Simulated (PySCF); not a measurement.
Gas-phase reaction: 5 GaH3 + 2 H2 + 2 C5H8 (cyclic) → 5 GaH(CH3)2

Method: PySCF energies plus ideal-gas RRHO corrections (1 bar). † marks an energy on the PBE0/def2-TZVP geometry and frequencies. MP2 freezes the core. All species are closed-shell singlets. Ga: all electrons, no relativistic terms. GaH3, GaH(CH3)2: computed as isolated molecules; such fragments, hydroxides, amides, oligomers or adducts are transient or little studied in the gas. MP2 isn't extrapolated to the basis-set limit.

MP2/def2-TZVPP† gives ΔH°(298 K) = -649 kJ.

What do HF/def2-TZVP†, PBE0/def2-SVP†, M06-2X/def2-TZVP† give?

HF/def2-TZVP†: -499 kJ; PBE0/def2-SVP†: -582 kJ; M06-2X/def2-TZVP†: -655 kJ. For scale, ΔH°(298 K) is -649 kJ at this level, -592 kJ at ωB97M-V/def2-TZVP†, and runs from -655 to -493 kJ over the 17 levels computed.
